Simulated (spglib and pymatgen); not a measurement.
Simulated powder pattern, Fe Kα, λ = 1.93735 Å (kinematic, ideal powder, no thermal factors, no anomalous dispersion; the 14 strongest lines at most, above 1 %, up to 2θ = 90°):

```csv
2θ (°),I/Imax (%)
26.97,14
30.70,12
34.79,100
36.86,62
46.79,16
48.71,31
53.12,34
61.00,17
61.91,7.2
65.08,35
73.45,17
78.45,11
88.77,8.3
89.98,11
```

To which candidate does the pattern belong?
(A) Cs2MnF4, I4/mmm (No. 139), a = b = 4.3328 Å, c = 14.6372 Å, α = β = γ = 90.00°
(B) Cs2MnCl4, I4/mmm (No. 139), a = b = 5.1402 Å, c = 16.9905 Å, α = β = γ = 90.00°
(C) ZrMnF6, Fm-3m (No. 225), a = b = c = 8.2284 Å, α = β = γ = 90.00°
(D) CsHgF3, Pm-3m (No. 221), a = b = c = 4.5954 Å, α = β = γ = 90.00°

A, Cs2MnF4, I4/mmm (No. 139), a = b = 4.3328 Å, c = 14.6372 Å, α = β = γ = 90.00°

Other candidates: Cs2MnCl4, DFT-relaxed, Materials Project mp-1025252; CsHgF3, DFT-relaxed, Materials Project mp-561947; ZrMnF6, DFT-relaxed, Materials Project mp-1206098.

The structure is the DFT-relaxed one (GGA, GGA+U or r2SCAN) of Materials Project entry mp-1206528. By spglib and pymatgen, symprec 0.01 Å.
